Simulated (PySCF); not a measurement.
Gas-phase reaction: 3 AlH₂Cl ⇌ 2 AlH₃ + AlCl + 2 Cl

Computed with PySCF and rigid-rotor harmonic-oscillator thermochemistry at 1 bar. † marks an energy on the PBE0/def2-TZVP geometry and frequencies; other levels use their own. CCSD(T) freezes the core. 6-31G* has spherical d functions here. Open shells (unrestricted): Cl (multiplicity 2, electronic degeneracy 6); the rest are closed-shell singlets. Spin-orbit splitting is ignored; it lowers the true energy and changes the entropy of Cl. B3LYP is the form with VWN-RPA correlation. AlH₂Cl, AlH₃: computed as isolated molecules; such fragments, hydroxides, amides, oligomers or adducts are transient or little studied in the gas. CCSD(T) isn't extrapolated to the basis-set limit; its ΔH°(298 K) is 745.7 kJ in def2-SVP and 780.1 kJ in def2-TZVPP. The harmonic model lacks anharmonicity and excited electronic states, which grow with temperature; levels with a mode under 35 cm⁻¹ are left out.

ΔH° and ΔS° at 298 K: B3LYP/6-31G* 744 kJ, 219 J/K; CCSD(T)/def2-SVP† 746 kJ, 220 J/K; CCSD(T)/def2-TZVPP† 780 kJ, 220 J/K; HF/def2-TZVP† 654 kJ, 220 J/K; M06-2X/def2-TZVP† 807 kJ, 220 J/K.

**Question.** With the heat capacities included, give log10 K (1 bar) at 500, 600, 800, 1400, 2500 K from B3LYP/6-31G*, CCSD(T)/def2-SVP†, CCSD(T)/def2-TZVPP†, HF/def2-TZVP†, M06-2X/def2-TZVP†.

**Answer.** 
```tsv
T (K)	B3LYP/6-31G*	CCSD(T)/def2-SVP†	CCSD(T)/def2-TZVPP†	HF/def2-TZVP†	M06-2X/def2-TZVP†
500	-66.2	-66.4	-70.0	-56.8	-72.8
600	-53.3	-53.4	-56.4	-45.4	-58.7
800	-37.1	-37.2	-39.4	-31.2	-41.1
1400	-16.2	-16.3	-17.6	-12.9	-18.6
2500	-4.1	-4.1	-4.8	-2.2	-5.4
```
